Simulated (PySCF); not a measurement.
C₂H₄F₂Si, SMILES F[SiH2]/C=C\F. Heavy atoms are numbered as in [F:1]/[CH:2]=[CH:3]\[SiH2:4][F:5]. Hydrogens are named by the atom that carries them.

Coordinates come from a TPSSh-D3(BJ)/def2-SVP optimisation. The structure was generated by enumeration; whether it is a known compound was not checked. Other conformers were not sampled.

All values below come from PySCF with PBE/pcSseg-1.

GIAO shieldings, no solvent; atoms alike by connectivity are averaged. δ = σ(ref) − σ: ¹⁹F against CFCl3 (σ = 133.6 ppm); ¹³C against TMS (σ = 182.0 ppm); ²⁹Si against TMS (σ = 335.4 ppm); ¹H against TMS (σ = 31.49 ppm), references at their B3LYP-D3(BJ)/def2-TZVP geometries, non-relativistic.

```tsv
nucleus	atoms	count	δ (ppm)
¹⁹F	F1	1	-89.7
¹⁹F	F5	1	-259.7
¹³C	C2 (CH)	1	171.4
¹³C	C3 (CH)	1	107.1
²⁹Si	Si4 (SiH2)	1	-1.8
¹H	H on C2	1	7.30
¹H	H on Si4	2	6.09
¹H	H on C3	1	5.20
```
